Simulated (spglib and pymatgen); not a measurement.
Simulated powder pattern, Cu Kα1, λ = 1.54056 Å (kinematic, ideal powder, no thermal factors, no anomalous dispersion; the 14 strongest lines at most, above 1 %, up to 2θ = 90°):

```tsv
2θ (°)	I/Imax (%)
12.99	33
15.01	11
21.29	12
25.02	12
26.15	96
30.28	100
43.36	73
51.34	42
53.80	26
62.99	12
69.40	16
71.48	32
79.56	24
85.48	12
```

**Question.** To which candidate does the pattern belong?
(A) Cs2HfI6, Fm-3m (No. 225), a = b = c = 11.7955 Å, α = β = γ = 90.00°
(B) CsSnI3, P4/mbm (No. 127), a = b = 8.6604 Å, c = 6.3612 Å, α = β = γ = 90.00°
(C) CsSrI3, Cmcm (No. 63), a = 4.8806 Å, b = 16.2584 Å, c = 12.3293 Å, α = β = γ = 90.00°

**Answer.** A, Cs2HfI6, Fm-3m (No. 225), a = b = c = 11.7955 Å, α = β = γ = 90.00°

Other candidates: CsSnI3, DFT-relaxed, Materials Project mp-616378; CsSrI3, DFT-relaxed, Materials Project mp-1080232.

Structure: Materials Project mp-29398, relaxed with DFT. By spglib and pymatgen, symprec 0.01 Å.
